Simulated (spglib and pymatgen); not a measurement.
Space group P6₃/mmc (No. 194); a = 2.925 Å, b = 2.925 Å, c = 11.113 Å, α = 90.00°, β = 90.00°, γ = 120.00°

```
atom  site  symmetry       x       y       z
----  ----  --------  ------  ------  ------
Mn      2a      -3m.  0.0000  0.0000  0.0000
Mo      2b      -6m2  0.0000  0.0000  0.2500
N       4f       3m.  0.3333  0.6667  0.1334
```

The cell is strained by +2 % along [010]; perpendicular directions and fractional coordinates are kept.

### Question
Give the symmetry of the changed crystal and its independent sites.

### Answer
Orthorhombic, point group mmm (order 8, from 24), Pearson symbol oS16. (No energy is implied.) Sites in one of the equivalent settings:

Space group Cmcm (No. 63); a = 2.9835 Å, b = 5.0662 Å, c = 11.1129 Å, α = 90.00°, β = 90.00°, γ = 90.00°

| atom | site | symmetry | x | y | z |
|---|---|---|---|---|---|
| Mn | 4a | 2/m.. | 0.0000 | 0.0000 | 0.0000 |
| Mo | 4c | m2m | 0.0000 | 0.0000 | 0.2500 |
| N | 8f | m.. | 0.0000 | 0.6667 | 0.1334 |

Coordinates from mp-9374 of the Materials Project (computed, not measured). Analysis: spglib and pymatgen, 0.01 Å.
